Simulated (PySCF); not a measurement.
Gas-phase reaction: 3 H3SiNH2 + SiF4.NH3 = 6 H + 2 SiH2(NH2)2 + 2 SiF2

Method: PySCF energies (xtb for GFN2) plus ideal-gas RRHO corrections (1 bar). † marks an energy on the PBE0/def2-TZVP geometry and frequencies; other levels use their own. MP2 freezes the core. 6-31G* has spherical d functions here. Open shells (unrestricted): H (multiplicity 2); the rest are closed-shell singlets. GFN2 has no spin-polarisation term. No R ln 2 is added for the mirror-image form of SiH2(NH2)2. Adducts (SiF4.NH3) have no counterpoise correction, and HF, PBE, BLYP, B3LYP and PBE0 lack dispersion. H3SiNH2, SiF4.NH3, SiH2(NH2)2: computed as isolated molecules; such fragments, hydroxides, amides, oligomers or adducts are transient or little studied in the gas. MP2 isn't extrapolated to the basis-set limit; its ΔH°(298 K) is 1497.6 kJ in def2-SVP and 1515.1 kJ in def2-TZVPP. The harmonic model lacks anharmonicity and excited electronic states, which grow with temperature; levels with a mode under 35 cm⁻¹ are left out. Internal rotation in H3SiNH2, SiF4.NH3, SiH2(NH2)2 is treated as a harmonic vibration of one conformer, which makes the entropy rough.

| level | ΔE electronic, kJ | ΔH°(298 K), kJ | ΔS°(298 K), J/K | ΔG°(600 K), kJ |
|---|---|---|---|---|
| BLYP/def2-TZVP† | 1601 | 1487 | 648 | 1090 |
| GFN2-xTB | 1986 | 1880 | 629 | 1496 |
| HF/6-31G* | 1413 | 1289 | 647 | 892 |
| MP2/def2-SVP† | 1611 | 1498 | 648 | 1100 |
| r2SCAN/def2-TZVP† | 1695 | 1581 | 648 | 1183 |
| ωB97X-V/def2-TZVP† | 1688 | 1574 | 648 | 1177 |
ΔH° is lowest at HF/6-31G* and highest at GFN2-xTB. No reference value is set beside these.
